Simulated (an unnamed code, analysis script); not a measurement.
**From energies to an anisotropy constant: LaCo2P2**

Spin–orbit runs give the energy of LaCo2P2 for a few directions of the moments. Turn them into an anisotropy constant by hand, and predict a withheld direction.

Main program and level: unnamed code; LDA, PAW (library files).

### 1. Set-up

It takes space group I4/mmm (No. 139, tetragonal). The conventional cell has a = 3.800 Å, b = 3.800 Å, c = 11.014 Å, α = 90.00°, β = 90.00°, γ = 90.00°. Nearest to La lie 8 P at 3.15 Å and 8 Co at 3.35 Å. Nearest to Co lie 4 P at 2.20 Å and 4 Co at 2.69 Å and 4 La at 3.35 Å. P has 4 Co at 2.20 Å and 4 La at 3.15 Å nearest. Farther neighbours are not listed.

The cell comes from the Materials Project, a database of computed structures, and the real compound, where it exists, may take another one.

The cell of this run holds 5 atoms, 2 of them with a starting moment; values «a cell» refer to the cell of the run in question.

### 2. One of the runs

input.yaml

```yaml
crystal:
  lattice:
    - [-1.9001893235, 1.9001893235, 5.5070500327]
    - [1.9001893235, -1.9001893235, 5.5070500327]
    - [1.9001893235, 1.9001893235, -5.5070500327]
  atoms:
    - { symbol: La, position: [0.0, 0.0, 0.0] }
    - { symbol: Co, position: [0.75, 0.25, 0.5], spin: 0.45, spin_axis: [0.0, 0.0, 1.0] }
    - { symbol: Co, position: [0.25, 0.75, 0.5], spin: 0.45, spin_axis: [0.0, 0.0, 1.0] }
    - { symbol: P, position: [0.35034909, 0.35034909, 0.0] }
    - { symbol: P, position: [0.64965091, 0.64965091, 0.0] }
kpoints:
  mp_grid: { grid: [14, 14, 14] }
hamiltonian:
  xc: lda
scf:
  occupations: { method: fermi_dirac, width: 0.05 }
  max_iter: 120
  convergence: { dr2_threshold: 1.0e-08 }
basis:
  ecutwfc: 420.0
magnetization:
  noncollinear: true
  spin_orbit: true
output:
  hubbard: { sites: [{ species: Co, l: d }] }
checkpoint:
  read: start
  write: ck
  compress: false
  write_wavefunctions: false
  write_every: 100000
```

The run is started by

```bash
$ dft run input.yaml --threads 1 --pin off --max-ram 4096MiB --backend cpu --events-out ev --progress --plain --runs-dir out
```

Numbers of over 12 decimals in the logs are rounded to 6 here.

What it wrote:

```text
Warning: checkpoint.read: spin treatment differs: saved collinear, current noncollinear; the saved charge density seeds this run and the saved magnetisation is carried along the axis that this deck's starting moments share; the saved density holds an absolute magnetisation of 1.0e0 μB; saved orbitals and DFT+U occupations are not carried; the saved PAW projector densities are carried along that axis
[...]
Co2 d_3D: site group D2d (-42m)
  Co2 d_3D spinor Tr n = 8.0626  λ = 0.615 0.750 0.807 0.814 0.823 0.835 0.843 0.848 0.851 0.877  [xy 1.00 E3/2(1.00) | z2 0.99 E1/2(1.00) | 7× xz 0.28 E3/2(0.57) | xy 0.94 E3/2(1.00)]
  Tr n, λ and their labels are of the run-group-symmetrised matrices; stabiliser: 16 of 32 elements of G0×{1,Θ} (closed), max defect 3.0e-15 at τ = 4.2e-3
[key lines of the parts left out:]
SCF converged after 10 iterations
Magnetization: |M| = 0.9367 μB,  M = (+0.0000, +0.0000, +0.9367) μB
Free energy (F): -17664.724961 eV
Fermi energy:    14.095116 eV
```

Elapsed: 11 min, on 1 thread of Arm Neoverse V1, shared host; peak memory 2.1 GiB.

### 3. The energies

The runs differ in the direction of the moments alone; energies count from the first direction, for a cell with a net spin moment of 0.937 μB.

| moments | E on 10×10×10 (meV) | E on 14×14×14 (meV) |
| --- | --- | --- |
| [001] | 0.0 | 0 |
| [100] | -0.0823 | -0.1031 |
| [110] | ? | ? |

Wanted: E on 14×14×14 for the direction «[110]».

### 4. The model

With one unique axis the lowest term is E = K₁ sin²θ, θ measured from the first direction, and it does not tell directions within the plane apart. So K₁ = -0.1031 meV a cell, and the second direction in the plane should cost the same, -0.103 meV.

### 5. In the units of magnets

The cell holds 79.54 Å³, and 1 meV/Å³ is 160.2 MJ/m³, so K₁ = -0.103/79.54 × 160.2 = -0.208 MJ/m³. One μB in 1 Å³ gives μ₀M = 11.654 T, so the spin moment makes μ₀M = 0.937/79.54 × 11.654 = 0.137 T.

### 6. Summary of results

```json
{"K₁": "-0.103 meV a cell", "predicted": "-0.103 meV", "computed": "-0.103 meV", "K₁ a volume": "-0.208 MJ/m³"}
```

In words: The model predicts -0.103 meV, and the run gave -0.103 meV. Symmetry removes or nearly removes differences within the plane here, so the agreement tests the runs rather than the form. From the coarser mesh to the finer, E([100]) goes from -0.0823 to -0.1031 meV; over all meshes run it spans -0.10 to -0.082 meV. These are free energies at a smearing of 0.05 eV; extrapolated to zero smearing, E([100]) is -0.127 meV in place of -0.103. All of this holds for the ferromagnetic order; whether the real compound orders so is not tested. Energies are free energies at a smearing of 0.05 eV, and with partly filled levels differences shift, at times strongly, as the smearing goes to zero.

[Logs and program files are shortened in this print: banners, set-up blocks, solver, clock and traceback lines can be left out without a mark of their own.]

[Logs are printed without paths, hosts, clocks, repeated set-up lines and the standing remarks that a program may print on its own settings, such as how far it seeks lower states.]

[Hosts, paths, dates, database ids (printed as entryN), source tags and the programs' standing remarks are cut or masked in the printed files.]
